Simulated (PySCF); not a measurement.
Gas-phase reaction: Sb(CH3)3 = SbH3 + C3H6 (propylene)

Energies from PySCF (xtb for GFN2), thermal terms from the rigid-rotor harmonic-oscillator model, ideal gas at 1 bar. † marks an energy on the PBE0/def2-TZVP geometry and frequencies; other levels use their own. MP2 and CCSD(T) freeze the core. All species are closed-shell singlets. Sb: scalar-relativistic def2 core potential, no spin-orbit coupling. MP2 isn't extrapolated to the basis-set limit; its ΔH°(298 K) is 111.4 kJ in def2-SVP and 156.2 kJ in def2-TZVPP. CCSD(T) isn't extrapolated to the basis-set limit. The harmonic model lacks anharmonicity and excited electronic states, which grow with temperature; levels with a mode under 35 cm⁻¹ are left out. Internal rotation in C3H6 (propylene) is treated as a harmonic vibration of one conformer, which makes the entropy rough. Soft modes under 120 cm⁻¹ make the harmonic entropy rough for Sb(CH3)3.

| level | ΔE electronic, kJ | ΔH°(298 K), kJ | ΔS°(298 K), J/K | ΔG°(800 K), kJ |
|---|---|---|---|---|
| BLYP/def2-TZVP† | 116 | 91 | 140 | -16 |
| CCSD(T)/def2-SVP† | 112 | 87 | 140 | -20 |
| GFN2-xTB | 117 | 86 | 136 | -19 |
| M06-2X/def2-TZVP† | 168 | 143 | 140 | 36 |
| MP2/def2-SVP† | 136 | 111 | 140 | 4 |
| MP2/def2-TZVPP† | 181 | 156 | 140 | 49 |
| PBE/def2-TZVP† | 145 | 120 | 140 | 13 |
| PBE0/def2-SVP† | 135 | 110 | 140 | 3 |
| PBE0/def2-TZVP | 152 | 127 | 140 | 19 |
| LDA/def2-TZVP† | 163 | 138 | 140 | 31 |
ΔH° is lowest at GFN2-xTB and highest at MP2/def2-TZVPP†. No reference value is set beside these.
